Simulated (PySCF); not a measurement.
Gas-phase reaction: 3 AlH + C3H6 (propylene) ⇌ 3 AlCH3

Method: PySCF energies plus ideal-gas RRHO corrections (1 bar). † marks an energy on the PBE0/def2-TZVP geometry and frequencies; other levels use their own. All species are closed-shell singlets. AlCH3: computed as isolated molecules; such fragments, hydroxides, amides, oligomers or adducts are transient or little studied in the gas.

PBE/def2-TZVP† gives ΔH°(298 K) = -238 kJ.

Task: What do PBE/def2-SVP, ωB97M-V/def2-TZVP†, PBE0/def2-QZVP† give?

Result: PBE/def2-SVP: -230 kJ; ωB97M-V/def2-TZVP†: -230 kJ; PBE0/def2-QZVP†: -246 kJ. For scale, ΔH°(298 K) is -238 kJ at this level, -230 kJ at ωB97M-V/def2-TZVP†, and runs from -271 to -41 kJ over the 20 levels computed.
